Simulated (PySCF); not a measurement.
Gas-phase reaction: 3 SiO2 + 3 H2O2 = 3 SiO(OH)2 + O3

Method: PySCF energies (xtb for GFN2) plus ideal-gas RRHO corrections (1 bar). S°(298 K) at PBE0/def2-TZVP differs from the NASA 1993 table for H2O2 (-8 J/mol/K); whether the harmonic model or the table's entry is off was not settled. † marks an energy on the PBE0/def2-TZVP geometry and frequencies; other levels use their own. CCSD(T) freezes the core. All species are closed-shell singlets. No R ln 2 is added for the mirror-image form of H2O2. SiO(OH)2: computed as isolated molecules; such fragments, hydroxides, amides, oligomers or adducts are transient or little studied in the gas. CCSD(T) isn't extrapolated to the basis-set limit; its ΔH°(298 K) is -949.3 kJ in def2-SVP and -1023.5 kJ in def2-TZVPP. The harmonic model lacks anharmonicity and excited electronic states, which grow with temperature; levels with a mode under 35 cm⁻¹ are left out. Strong static correlation: O3. Internal rotation in H2O2, SiO(OH)2 is treated as a harmonic vibration of one conformer, which makes the entropy rough. Warning, large T1 diagnostic: O3, SiO2 (CCSD(T)/def2-TZVPP†). Warning, point group unlike the PBE0 one: H2O2 (GFN2-xTB).

ΔH° and ΔS° at 298 K: BLYP/def2-TZVP† -918 kJ, -262 J/K; CCSD(T)/def2-TZVPP† -1024 kJ, -262 J/K; GFN2-xTB -351 kJ, -256 J/K.

### Question
With the heat capacities included, give log10 K (1 bar) at 800, 1000, 1200, 1400, 1600 K from BLYP/def2-TZVP†, CCSD(T)/def2-TZVPP†, GFN2-xTB.

### Answer
| T (K) | BLYP/def2-TZVP† | CCSD(T)/def2-TZVPP† | GFN2-xTB |
|---|---|---|---|
| 800 | 46.5 | 53.4 | 9.9 |
| 1000 | 34.7 | 40.2 | 5.5 |
| 1200 | 26.9 | 31.5 | 2.6 |
| 1400 | 21.3 | 25.2 | 0.6 |
| 1600 | 17.1 | 20.6 | -0.9 |
